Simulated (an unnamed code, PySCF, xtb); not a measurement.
Bonds broken one at a time in the series SiH2(OH)-X. Gas-phase values, no solvent. One relaxed conformer stands for each flexible species; it need not be the lowest. Strings in code marks are SMILES.

Quantity: homolytic bond dissociation enthalpy at 298 K (no spin–orbit term), in kcal/mol. Thermal and zero-point terms are GFN2-xTB rigid-rotor harmonic values (xtb).

Level 1: M06-2X/6-31G* // PBE0-D4/def2-TZVP (PySCF)
Level 2: PBE/6-31G* // PBE0-D4/def2-TZVP (PySCF)
Level 3: HF/STO-3G // PBE0-D4/def2-TZVP (PySCF)
Level 4: HF/def2-TZVPP // PBE0-D4/def2-TZVP (unnamed code)

```
species                                                                                                      level 1  level 2  level 3  level 4
-----------------------------------------------------------------------------------------------------------  -------  -------  -------  -------
C–O bond of `O=C(O)[SiH2]O`, giving `O=[C][SiH2]O` (O–C–Si–O torsion 145°, C–Si–O–H torsion 45°) and `[OH]`    110.0    111.5     66.4     68.7
O–Si bond of `O[SiH3]`, giving `[OH]` and `[SiH3]`                                                             119.3    116.6     77.3     90.6
C–Si bond of `C[SiH2]O` (C–Si–O–H torsion 70°), giving `O[SiH2]` and `[CH3]`                                    93.0     90.8     97.1     66.0
O–Si bond of `O[SiH2]Cl` (H–O–Si–Cl torsion 61°), giving `[OH]` and `[SiH2]Cl`                                 124.9    122.1     77.2     95.4
C–C bond of `CC[SiH2]O` (C–C–Si–O torsion -58°, C–Si–O–H torsion -73°), giving `[CH2][SiH2]O` and `[CH3]`       90.4     88.8     83.4     52.4
C–Si bond of `O=C(O)[SiH2]O`, giving `O=[C]O` (O–C–O–H torsion 0°) and `O[SiH2]`                                90.3     85.9     87.4     65.6
C–Si bond of `CC(=O)[SiH2]O` (O–C–Si–O torsion 0°, C–Si–O–H torsion 0°), giving `C[C]=O` and `O[SiH2]`          78.1     74.9     78.5     52.7
Si–O bond of `C[SiH2]O` (C–Si–O–H torsion 70°), giving `C[SiH2]` and `[OH]`                                    122.1    119.3     79.5     93.0
```
